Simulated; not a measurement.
Molecule: Au3, net charge 0, doublet state. The spin state was set by rule; other spins were not relaxed. 
Geometry from a B3LYP-D3(BJ)/def2-TZVP optimisation:
```xyz
3

Au     0.1339     0.0047    -1.6826
Au     1.2466     0.0010     0.7114
Au    -1.3805    -0.0058     0.9712
```
Charge 0, spin multiplicity 2.

Property: vertical ionisation energy (to the singlet state of charge +1; each state is the SCF solution reached for its spin), in eV. Cores are frozen in the correlated levels unless marked. Open shells are spin-unrestricted. No spin-orbit coupling. Frozen are the shells of the preceding noble gas and the d and f shells that filled before the atom's block. In def2 rows, elements after Kr have scalar-relativistic effective core potentials. CBS marks a two-point X^-3 extrapolation of the correlation energy; Hartree-Fock from the larger set. [CCSD(T)-MP2]/basis is that difference in the basis named.

```json
[
 {"level": "HF/def2-SVPD", "program": "unnamed code", "vertical ionisation energy (eV)": "5.56"},
 {"level": "HF/def2-TZVPPD", "program": "unnamed code", "vertical ionisation energy (eV)": "5.56"},
 {"level": "HF/def2-QZVPPD", "program": "unnamed code", "vertical ionisation energy (eV)": "5.56"},
 {"level": "SVWN5/def2-TZVPD", "program": "unnamed code", "vertical ionisation energy (eV)": "7.68"},
 {"level": "PBE/def2-TZVPD", "program": "unnamed code", "vertical ionisation energy (eV)": "7.32"},
 {"level": "r2SCAN/def2-TZVPD", "program": "unnamed code", "vertical ionisation energy (eV)": "7.28"},
 {"level": "B3LYP/def2-TZVPD", "program": "unnamed code", "vertical ionisation energy (eV)": "7.20"},
 {"level": "PBE0/def2-TZVPD", "program": "unnamed code", "vertical ionisation energy (eV)": "7.03"},
 {"level": "BHLYP/def2-TZVPD", "program": "unnamed code", "vertical ionisation energy (eV)": "6.73"},
 {"level": "CAM-B3LYP/def2-TZVPD", "program": "unnamed code", "vertical ionisation energy (eV)": "7.02"},
 {"level": "wB97M-V/def2-TZVPD", "program": "unnamed code", "vertical ionisation energy (eV)": "6.67"},
 {"level": "wB97X-V/def2-TZVPD", "program": "unnamed code", "vertical ionisation energy (eV)": "6.68"},
 {"level": "B2PLYP/def2-TZVPD", "program": "unnamed code", "vertical ionisation energy (eV)": "7.00"},
 {"level": "MP2/def2-SVPD", "program": "unnamed code", "vertical ionisation energy (eV)": "6.88"},
 {"level": "RI-MP2/def2-TZVPPD", "program": "unnamed code", "vertical ionisation energy (eV)": "7.02"},
 {"level": "RI-MP2/def2-QZVPPD", "program": "unnamed code", "vertical ionisation energy (eV)": "7.10"},
 {"level": "RI-MP2/CBS(def2-TZVPPD,def2-QZVPPD)", "program": "unnamed code", "vertical ionisation energy (eV)": "7.15"},
 {"level": "SCS-MP2/def2-SVPD", "program": "unnamed code", "vertical ionisation energy (eV)": "6.72"},
 {"level": "CCSD/def2-SVPD", "program": "unnamed code", "vertical ionisation energy (eV)": "6.70"},
 {"level": "CCSD(T)/def2-SVPD", "program": "unnamed code", "vertical ionisation energy (eV)": "6.78"},
 {"level": "RI-MP2/CBS(def2-TZVPPD,def2-QZVPPD)+[CCSD(T)-MP2]/def2-SVPD", "program": "unnamed code", "vertical ionisation energy (eV)": "7.05"}
]
```
